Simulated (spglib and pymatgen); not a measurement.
Pr₃CCl₅ in C2/c

Space group C2/c (No. 15); a = 14.005 Å, b = 8.720 Å, c = 15.886 Å, α = γ = 90.00°, β = 97.26°

```csv
atom,site,symmetry,x,y,z
Pr,8f,1,0.2169,0.1264,0.2034
Pr,8f,1,0.1273,0.4120,0.4373
Pr,8f,1,0.3581,0.3547,0.0461
C,8f,1,0.2705,0.1189,0.0706
Cl,8f,1,0.0192,0.6354,0.0813
Cl,8f,1,0.3671,0.3527,0.2357
Cl,8f,1,0.0256,0.1239,0.0993
Cl,8f,1,0.1270,0.4081,0.2565
Cl,8f,1,0.2383,0.1397,0.4056
```

**Question.** Decompose the zone-centre vibrations into irreducible representations and say which are IR or Raman active.

**Answer.** Point group 2/m, 36 atoms in the primitive cell, 108 modes. Γ = 27Ag + 27Bg + 27Au + 27Bu. Acoustic: Au + 2Bu. IR active: 26Au + 25Bu. Raman active: 27Ag + 27Bg. Silent: none. (Labels as in phonopy's character tables, standard setting.)

Coordinates from mp-571490 of the Materials Project (computed, not measured). Worked out with spglib and pymatgen to 0.01 Å.
